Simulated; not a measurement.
The gradient vanishes at this geometry of Y(CH3)3.

```xyz
13

Y     -0.0012     0.0000     0.0002
C     -1.1909     0.0000     2.0353
H     -2.2832     0.0000     1.9219
H     -0.9462    -0.8731     2.6588
H     -0.9462     0.8731     2.6588
C     -1.1657     0.0000    -2.0493
H     -0.5176     0.0000    -2.9360
H     -1.8275    -0.8732    -2.1519
H     -1.8275     0.8732    -2.1519
C      2.3558     0.0000     0.0142
H      2.8022     0.0000     1.0176
H      2.7741    -0.8732    -0.5088
H      2.7741     0.8732    -0.5088
```
Charge 0, spin multiplicity 1.

### Question
Minimum or saddle, according to PBE0-D3(BJ)/def2-TZVP with def2 ECPs, restricted?

### Answer
First-order saddle, 71i cm⁻¹ (smaller imaginary values count as noise). Modes (cm⁻¹): 71i, 10i, 6i, 18, 102, 102, 332, 332, 338, 344, 406, 406, 433, 501, 501, 1154, 1154, 1157, 1421, 1421, 1422, 1423, 1425, 1425, 2983, 2983, 2985, 3049, 3049, 3050, 3067, 3068, 3069. The lowest imaginary mode moves mainly H7, H11, H3, H8, H9. Stepping along it and relaxing lowers the energy by 1.67 kcal/mol: the bonds are kept, in a shape that is pyramidal, angles summing to 334° (that point against this one: sorted bond angles differing by up to 9°; C–Y–C–H torsions 3° against 0/59°), and the point group is then C3v (minimum). The finite-difference Hessian keeps the D3 coordination weights fixed.
